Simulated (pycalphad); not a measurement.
Computed with pycalphad from the COST 507 light-alloy database (1999), at 1 atm. The data set is of 1999 and partly superseded. Phase fractions are per mole of atoms.

Compare equilibrium and Scheil-Gulliver solidification of Al-6.24Sn-0.65Zn (at.%).

Both start at the liquidus, 626 °C. In full equilibrium the last liquid goes at 224 °C (range 402 K), and at 187 °C the alloy holds fcc + bct (Sn). With no diffusion in the solid (Scheil-Gulliver, steps of 2 K) the liquid lasts to an invariant point at 197 °C (range 429 K), where the last 0.02 of it freezes; the solid then holds fcc 0.94, bct (Sn) 0.06, hcp (Zn) under 0.01.

```json
[
 {"last step ahead of the change, T (°C)": "626", "liquid left there": "1.00", "liquid composition there (at.%)": "6.2 Sn, 0.65 Zn", "solids forming below it": "fcc"},
 {"last step ahead of the change, T (°C)": "218", "liquid left there": "0.06", "liquid composition there (at.%)": "93.9 Sn, 4.5 Zn", "solids forming below it": "bct (Sn) + fcc"},
 {"last step ahead of the change, T (°C)": "197", "liquid left there": "0.02", "liquid composition there (at.%)": "85.4 Sn, 13.4 Zn", "solids forming below it": "bct (Sn) + fcc + hcp (Zn)"}
]
```
Solids once formed stay as they are in this model, so peritectic reactions do not proceed; the changes are located to one step.
